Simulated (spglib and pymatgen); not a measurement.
Space group R-3m, hexagonal axes (No. 166); a = b = 4.4339 Å, c = 14.1191 Å, α = β = 90.00°, γ = 120.00°

| atom | site | symmetry | x | y | z |
|---|---|---|---|---|---|
| Li | 6c | 3m | 0.0000 | 0.0000 | 0.4022 |
| Li | 3a | -3m | 0.0000 | 0.0000 | 0.0000 |
| Al | 6c | 3m | 0.0000 | 0.0000 | 0.1964 |

The cell is strained by -2 % along [111]; perpendicular directions and fractional coordinates are kept.

Q: What space group results, and how do the sites split?

A: Triclinic, point group -1 (order 2, from 12), Pearson symbol aP5. Sites in one of the equivalent settings:

Space group P-1 (No. 2); a = 4.426 Å, b = 4.432 Å, c = 5.258 Å, α = 65.42°, β = 65.75°, γ = 60.04°

```tsv
atom	site	symmetry	x	y	z
Li	2i	1	0.5978	0.5978	0.2067
Li	1a	-1	0.0000	0.0000	0.0000
Al	2i	1	0.1964	0.1964	0.4109
```

Coordinates from mp-16506 of the Materials Project (computed, not measured). (spglib and pymatgen; tolerance 0.01 Å.)
